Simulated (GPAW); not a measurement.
## MnS (Alabandite): parallel, opposed and spinless runs

Does MnS (Alabandite) prefer parallel or opposed moments, or none?

Calculated with GPAW 26.7.0; PBE with U = 4 eV on Mn d; plane waves with GPAW's PAW setups, scalar-relativistic.

Most raw output is cut from this account.

### Step 1. The starting structure

It takes space group Fm-3m (No. 225, cubic). Conventional cell: a = 5.224 Å, b = 5.224 Å, c = 5.224 Å, α = 90.00°, β = 90.00°, γ = 90.00°. Mn has 6 S at 2.61 Å nearest. S has 6 Mn at 2.61 Å nearest. Farther neighbours and most contacts between anions are not listed.

### Step 2. Order 1, typed as ferro +

The parallel start comes first: it fits the smallest cell, keeps the most symmetry and shows whether parallel moments form. A Hubbard U of customary size acts on the open shell; it was not fitted to this crystal.

The input, order1.py:

```python
import json
import numpy as np
from ase import Atoms
from ase.parallel import paropen, parprint
from gpaw import GPAW

atoms = Atoms(['Mn', 'S'],
    cell=[[0.0, 2.6118, 2.6118],
         [2.6118, 0.0, 2.6118],
         [2.6118, 2.6118, 0.0]],
    scaled_positions=[[0.0, 0.0, 0.0],
         [0.5, 0.5, 0.5]],
    pbc=True,
    magmoms=[4.5, 0.0])
atoms.calc = GPAW(mode={'name': 'pw', 'ecut': 550},
    xc='PBE',
    kpts={'size': (8, 8, 8), 'gamma': True},
    occupations={'name': 'fermi-dirac', 'width': 0.05},
    convergence={'density': 1e-05, 'energy': 1e-05},
    maxiter=200,
    setups={'Mn': ':d,4.0'},
    symmetry={'tolerance': 1e-4},
    txt='order1.txt')
e = atoms.get_potential_energy(force_consistent=True)
res = {'free_energy': e, 'energy_sigma0': atoms.get_potential_energy(), 'fermi_energy': atoms.calc.get_fermi_level()}
res['moments'] = atoms.get_magnetic_moments().tolist()
res['total'] = atoms.get_magnetic_moment()
parprint('site moments (muB):', np.round(res['moments'], 3))
parprint(f"total moment: {res['total']:.3f} muB")
parprint(f'free energy: {e:.6f} eV')
atoms.calc.write('order1.gpw')
with paropen('results.json', 'w') as f:
    json.dump(res, f)
```

On the command line:

```sh
> OMP_NUM_THREADS=1 mpirun -n 4 gpaw python order1.py > order1.log
```

Run time: 9.4 s. Hardware: 4 MPI ranks of Intel Xeon Platinum 8375C at 2.90GHz (Ice Lake), shared host; peak memory 0.69 GiB.

Read from the output:

| Item | Value |
| --- | --- |
| magnetization | 5.000 μB |
| final state | ferromagnetic |
| largest moment | 4.509 μB |

After 10 cycles the largest moment stands at 4.51 μB.

### Step 3. Start 2: antiferro q=(0,1/2,1/2) +-

An opposed order shows whether the pairs that it reverses prefer unlike signs.

The cell is doubled to 4 atoms to hold this order. Its mesh is chosen so that both cells sample the same points.

order2.py is the script of step 2 with these lines changed:

```diff
@@ -6,13 +6,15 @@
 
-atoms = Atoms(['Mn', 'S'],
+atoms = Atoms(['Mn', 'Mn', 'S', 'S'],
     cell=[[0.0, 2.6118, 2.6118],
-         [2.6118, 0.0, 2.6118],
-         [2.6118, 2.6118, 0.0]],
+         [5.2236, 0.0, 5.2236],
+         [5.2236, 2.6118, 2.6118]],
     scaled_positions=[[0.0, 0.0, 0.0],
+         [0.0, 0.5, 0.0],
+         [0.5, 0.0, 0.5],
          [0.5, 0.5, 0.5]],
     pbc=True,
-    magmoms=[4.5, 0.0])
+    magmoms=[4.5, -4.5, 0.0, 0.0])
 atoms.calc = GPAW(mode={'name': 'pw', 'ecut': 550},
     xc='PBE',
-    kpts={'size': (8, 8, 8), 'gamma': True},
+    kpts={'size': (8, 4, 8), 'gamma': True},
     occupations={'name': 'fermi-dirac', 'width': 0.05},
@@ -22,3 +24,3 @@
     symmetry={'tolerance': 1e-4},
-    txt='order1.txt')
+    txt='order2.txt')
 e = atoms.get_potential_energy(force_consistent=True)
@@ -30,3 +32,3 @@
 parprint(f'free energy: {e:.6f} eV')
-atoms.calc.write('order1.gpw')
+atoms.calc.write('order2.gpw')
 with paropen('results.json', 'w') as f:
```

On the command line:

```sh
> OMP_NUM_THREADS=1 mpirun -n 4 gpaw python order2.py > order2.log
```

Wall time 2.4 min (4 MPI ranks); peak memory 1.5 GiB.

The program warns that the cell vectors are strongly skewed. A reduced cell would be the safer input.

Spin moment in the augmentation sphere by atom:

| atom | spin moment in the augmentation sphere (μB) |
| --- | --- |
| Mn1 | 4.49 |
| Mn2 | -4.49 |
| S3 | -0.03 |
| S4 | 0.03 |

Read from the output:

```
magnetization : 0 μB
final state   : antiferromagnetic
```

It lies 19.1 meV a seeded atom under the first start, and its largest moment is 4.49 μB against 4.51 μB.

### Step 4. Start 3: antiferro q=(0,0,1/2) +-

This order needs a doubled cell of 4 atoms. Its mesh is chosen so that both cells sample the same points.

order3.py is the script of step 3 with these lines changed:

```diff
@@ -8,8 +8,8 @@
     cell=[[0.0, 2.6118, 2.6118],
-         [5.2236, 0.0, 5.2236],
-         [5.2236, 2.6118, 2.6118]],
+         [2.6118, 0.0, 2.6118],
+         [5.2236, 5.2236, 0.0]],
     scaled_positions=[[0.0, 0.0, 0.0],
-         [0.0, 0.5, 0.0],
-         [0.5, 0.0, 0.5],
-         [0.5, 0.5, 0.5]],
+         [0.0, 0.0, 0.5],
+         [0.5, 0.5, 0.25],
+         [0.5, 0.5, 0.75]],
     pbc=True,
@@ -18,3 +18,3 @@
     xc='PBE',
-    kpts={'size': (8, 4, 8), 'gamma': True},
+    kpts={'size': (8, 8, 4), 'gamma': True},
     occupations={'name': 'fermi-dirac', 'width': 0.05},
@@ -24,3 +24,3 @@
     symmetry={'tolerance': 1e-4},
-    txt='order2.txt')
+    txt='order3.txt')
 e = atoms.get_potential_energy(force_consistent=True)
@@ -32,3 +32,3 @@
 parprint(f'free energy: {e:.6f} eV')
-atoms.calc.write('order2.gpw')
+atoms.calc.write('order3.gpw')
 with paropen('results.json', 'w') as f:
```

On the command line:

```sh
> OMP_NUM_THREADS=1 mpirun -n 4 gpaw python order3.py > order3.log
```

Wall time 39 s (4 MPI ranks); peak memory 0.96 GiB.

Spin moment in the augmentation sphere by atom:

| atom | spin moment in the augmentation sphere (μB) |
| --- | --- |
| Mn1 | 4.43 |
| Mn2 | -4.43 |
| S3 | 0.00 |
| S4 | 0.00 |

Read from the output:

```yaml
magnetization: 0 μB
final_state: antiferromagnetic
```

It lies 51.1 meV a seeded atom under the first start, and its largest moment is 4.43 μB against 4.51 μB.

### Step 5. Order 4, typed as no spin polarisation

This run holds no moments, which gives a state to set the others against.

The input, nospin.py:

```python
import json
import numpy as np
from ase import Atoms
from ase.parallel import paropen, parprint
from gpaw import GPAW

atoms = Atoms(['Mn', 'S'],
    cell=[[0.0, 2.6118, 2.6118],
         [2.6118, 0.0, 2.6118],
         [2.6118, 2.6118, 0.0]],
    scaled_positions=[[0.0, 0.0, 0.0],
         [0.5, 0.5, 0.5]],
    pbc=True)
atoms.calc = GPAW(mode={'name': 'pw', 'ecut': 550},
    xc='PBE',
    kpts={'size': (8, 8, 8), 'gamma': True},
    occupations={'name': 'fermi-dirac', 'width': 0.05},
    convergence={'density': 1e-05, 'energy': 1e-05},
    maxiter=200,
    setups={'Mn': ':d,4.0'},
    symmetry={'tolerance': 1e-4},
    txt='nospin.txt')
e = atoms.get_potential_energy(force_consistent=True)
res = {'free_energy': e, 'energy_sigma0': atoms.get_potential_energy(), 'fermi_energy': atoms.calc.get_fermi_level()}
parprint(f'free energy: {e:.6f} eV')
atoms.calc.write('nospin.gpw')
with paropen('results.json', 'w') as f:
    json.dump(res, f)
```

On the command line:

```sh
> OMP_NUM_THREADS=1 mpirun -n 4 gpaw python nospin.py > nospin.log
```

It took 9 s on 4 MPI ranks; peak memory 0.65 GiB; 35 s of CPU time.

This step gave:

* final state: non-magnetic (no spin polarisation)

It lies 4920 meV a seeded atom over the first start.

### Step 6. Energies of the orders

These are free energies at a smearing of 0.05 eV, so its entropy term is in the differences. They are divided by the number of seeded atoms, so that cells of unlike size compare. Wavevectors q in the names are fractions of the reciprocal vectors of the first run's cell.

Orders:

| start | final state | typed order kept | energy over the lowest (meV a seeded atom) | largest site moment (μB) | net moment (μB a primitive cell) | mesh matched | CPU time (s) |
| --- | --- | --- | --- | --- | --- | --- | --- |
| ferro + | ferromagnetic | yes | 51.1 | 4.509 | 5 | yes | 36.64 |
| antiferro q=(0,1/2,1/2) +- | antiferromagnetic | yes | 32 | 4.487 | 0 | yes | 574 |
| antiferro q=(0,0,1/2) +- | antiferromagnetic | yes | 0 | 4.431 | 0 | yes | 156.1 |
| no spin polarisation | non-magnetic | - | 4971 | 0 | 0 | yes | 35.04 |

### Step 7. Results

```json
{
  "lowest state found": "antiferromagnetic (typed antiferro q=(0,0,1/2) +-)",
  "largest site moment": "4.43 μB",
  "next state": "antiferromagnetic, 32.0 meV a seeded atom higher",
  "run without spin seeds, over the lowest": "4971 meV a seeded atom"
}
```

The lowest state found is antiferromagnetic, reached from the start antiferro q=(0,0,1/2) +-, with moments up to 4.43 μB. The next state costs 32 meV a seeded atom. Under a U a spinless open shell is left with part-filled orbitals, which the U penalises, so its energy is no clean measure of what the moments gain. This is the lowest of 4 finished starts, no proof of the ground state.

[Logs and program files are shortened in this print: banners, set-up blocks, solver, clock and traceback lines can be left out without a mark of their own.]

[Logs are printed without paths, hosts, clocks, repeated set-up lines and the standing remarks that a program may print on its own settings, such as how far it seeks lower states.]

[Hosts, paths, dates, database ids (printed as entryN), source tags and the programs' standing remarks are cut or masked in the printed files.]

[Where a cell is said to come from a database of computed structures, the database is the Materials Project.]
